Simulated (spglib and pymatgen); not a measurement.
## Y11In9Ni4 structure problem

Y$_{11}$In$_{9}$Ni$_{4}$: orthorhombic, a = 14.3894 Å, b = 21.6192 Å, c = 3.6512 Å, α = 90.00°, β = 90.00°, γ = 90.00°.

Question: Give the spacings of the planes (130) and (1 -1 1) and the angle between them.

Answer: d(130) = 6.444 Å, d(1 -1 1) = 3.493 Å, angle between normals 92.0°; both lie in the zone [3 -1 -4].

Question: Give the spacings of the planes (201) and (0 -1 3) and the angle between them.

Answer: d(201) = 3.256 Å, d(0 -1 3) = 1.215 Å, angle between normals 27.1°; both lie in the zone [1 -6 -2].

Question: Give the spacings of the planes (2 1 -1) and (311) and the angle between them.

Answer: d(2 1 -1) = 3.220 Å, d(311) = 2.879 Å, angle between normals 114.0°; both lie in the zone [2 -5 -1].

The structure is the DFT-relaxed one (GGA, GGA+U or r2SCAN) of Materials Project entry mp-865689. By spglib and pymatgen, symprec 0.01 Å.
